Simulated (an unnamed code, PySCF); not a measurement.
Series Al-XY, Y = fluoro, computed as singlets and as triplets. Gas-phase values, no solvent. One relaxed conformer stands for each flexible species; it need not be the lowest. Strings in code marks are SMILES.

Quantity: adiabatic spin-state energy, in kcal/mol. HF references are unrestricted for open shells and restricted for singlets. The restricted reference of `[F][Al-][F]`, `[F][Al-][Cl]`, `[OH][Al-][F]`, `[NH2][Al-][F]`, `[F][Al-][SiH3]`, `[F][Al-][SH]`, `[C-]#[N+][Al-][F]` and `[F][AlH-]` is unstable towards unrestricted orbitals. Levels without diffuse functions put anions too high.

Level 1: frozen-core CCSD(T)/aug-cc-pVTZ // PBE0-D3(BJ)/def2-TZVPD (unnamed code)
Level 2: r2SCAN0/aug-cc-pVTZ // PBE0-D3(BJ)/def2-TZVPD (unnamed code)
Level 3: B3LYP/LANL2DZ // PBE0-D3(BJ)/def2-TZVPD (PySCF)
Level 4: HF/3-21G // PBE0-D3(BJ)/def2-TZVPD (PySCF)

```tsv
species	level 1	level 2	level 3	level 4
`[C-]#[N+][Al-][F]`: multiplicity 3 minus multiplicity 1	41.2	32.9	42.4	32.6
`[F][Al-][SiH3]`: multiplicity 3 minus multiplicity 1	24.1	16.6	28.2	17.0
`[F][AlH-]`: multiplicity 3 minus multiplicity 1	24.9	17.5	27.1	17.1
`[F][Al-][F]`: multiplicity 3 minus multiplicity 1	44.7	37.4	51.5	42.2
`[NH2][Al-][F]`: multiplicity 3 minus multiplicity 1	40.1	32.8	47.0	36.7
`[F][Al-][Cl]`: multiplicity 3 minus multiplicity 1	45.1	37.4	51.2	39.8
`[OH][Al-][F]`: multiplicity 3 minus multiplicity 1	42.9	35.4	50.0	39.5
`[F][Al-][SH]`: multiplicity 3 minus multiplicity 1	40.5	32.9	45.2	33.6
```
